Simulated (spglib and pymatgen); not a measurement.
## Co₂P structure problem

```
Co2P
1.0
    5.73452     0.00000     0.00000
    0.00000     3.44719     0.00000
    0.00000     0.00000     6.43602
Co P
8 4
Direct
  0.03707   0.75000   0.66833
  0.96293   0.25000   0.33167
  0.46293   0.25000   0.16833
  0.53707   0.75000   0.83167
  0.35934   0.25000   0.56503
  0.64066   0.75000   0.43497
  0.14066   0.75000   0.06503
  0.85934   0.25000   0.93497
  0.74037   0.25000   0.62208
  0.25963   0.75000   0.37792
  0.75963   0.75000   0.12208
  0.24037   0.25000   0.87792
```

**Question.** Give the reciprocal lattice vectors (with 2π) and the volume of the Brillouin zone.

**Answer.** rows in 1/Å:
```
1.0957  0.0000  0.0000
0.0000  1.8227  0.0000
0.0000  0.0000  0.9763
```

Zone volume 1.950 Å⁻³.

**Question.** Reduce the Γ-centred 6×10×6 Monkhorst–Pack mesh by symmetry and time reversal: how many points are left?

**Answer.** 96 of 360.

Structure: Materials Project mp-22204, relaxed with DFT. By spglib and pymatgen, symprec 0.01 Å.
